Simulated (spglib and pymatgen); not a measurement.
```cif
data_Ir16Y8
_chemical_formula_sum 'Y8 Ir16'
_space_group_name_H-M_alt 'Fd-3m :1'
_space_group_IT_number 227
_space_group_name_Hall 'F 4d 2 3 -1d'
_cell_length_a 7.54945
_cell_length_b 7.54945
_cell_length_c 7.54945
_cell_angle_alpha 90.000
_cell_angle_beta 90.000
_cell_angle_gamma 90.000
loop_
_atom_site_label
_atom_site_type_symbol
_atom_site_symmetry_multiplicity
_atom_site_Wyckoff_symbol
_atom_site_fract_x
_atom_site_fract_y
_atom_site_fract_z
_atom_site_occupancy
Y1 Y 8 b 0.50000 0.50000 0.50000 1
Ir1 Ir 16 c 0.12500 0.12500 0.12500 1
```

**Question.** What layers does a cut along (110) meet, and what is the surface unit cell?

**Answer.** Surface mesh 5.338 Å × 7.549 Å, angle 90.0°, area 40.30 Å². The stacking repeats (up to a lateral shift) every 2.669 Å. Layers (atoms within 0.1 Å grouped), per mesh:

```
layer  height (Å)   atoms  gap to next (Å)
-----  ----------  ------  ---------------
1            0.00  Ir2 Y2             1.33
2            1.33     Ir2             1.33
```

Structure: Materials Project mp-2762, relaxed with DFT. Analysis: spglib and pymatgen, 0.01 Å.
